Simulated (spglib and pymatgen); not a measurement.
Rb2NaCeBr6 in Fm-3m

```cif
data_Br24Ce4Na4Rb8
_chemical_formula_sum 'Rb8 Na4 Ce4 Br24'
_space_group_name_H-M_alt 'Fm-3m'
_space_group_IT_number 225
_space_group_name_Hall '-F 4 2 3'
_cell_length_a 11.60715
_cell_length_b 11.60715
_cell_length_c 11.60715
_cell_angle_alpha 90.000
_cell_angle_beta 90.000
_cell_angle_gamma 90.000
loop_
_atom_site_label
_atom_site_type_symbol
_atom_site_symmetry_multiplicity
_atom_site_Wyckoff_symbol
_atom_site_fract_x
_atom_site_fract_y
_atom_site_fract_z
_atom_site_occupancy
Rb1 Rb 8 c 0.25000 0.25000 0.25000 1
Na1 Na 4 b 0.50000 0.50000 0.50000 1
Ce1 Ce 4 a 0.00000 0.00000 0.00000 1
Br1 Br 24 e 0.00000 0.00000 0.24924 1
```

Describe the stacking of atomic layers parallel to (111) and the surface mesh of an ideal cut.

Surface mesh 8.207 Å × 8.207 Å, angle 120.0°, area 58.34 Å². The stacking repeats (up to a lateral shift) every 6.701 Å. Layers (atoms within 0.1 Å grouped), per mesh:

```
layer  height (Å)   atoms  formal charge  gap to next (Å)
-----  ----------  ------  -------------  ---------------
1            0.00      Na             +1             1.68
2            1.68  Rb Br3             -2             1.67
3            3.35      Ce             +3             1.67
4            5.02  Br3 Rb             -2             1.68
```

With formal charges Rb +1, Na +1, Ce +3, Br -1: every repeat unit of whole layers carries a dipole, Tasker type III (polar); the ideal cut needs charge compensation.

Coordinates from mp-1110742 of the Materials Project (computed, not measured). (spglib and pymatgen; tolerance 0.01 Å.)
